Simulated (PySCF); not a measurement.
Gas-phase reaction: 3 Ga2O + 3 Br2 = 6 GaBr + O3

Energies from PySCF (xtb for GFN2), thermal terms from the rigid-rotor harmonic-oscillator model, ideal gas at 1 bar. † marks an energy on the PBE0/def2-TZVP geometry and frequencies; other levels use their own. MP2 freezes the core. All species are closed-shell singlets. B3LYP is the form with VWN-RPA correlation. Br, Ga: all electrons, no relativistic terms. MP2 isn't extrapolated to the basis-set limit. Strong static correlation: O3.

B3LYP/def2-TZVP† gives ΔH°(298 K) = 176 kJ.

What do MP2/def2-TZVPP†, ωB97X-V/def2-TZVP†, GFN2-xTB give?

MP2/def2-TZVPP†: 202 kJ; ωB97X-V/def2-TZVP†: 205 kJ; GFN2-xTB: 437 kJ. For scale, ΔH°(298 K) is 176 kJ at this level, 209 kJ at ωB97M-V/def2-TZVP†, and runs from 105 to 437 kJ over the 19 levels computed.
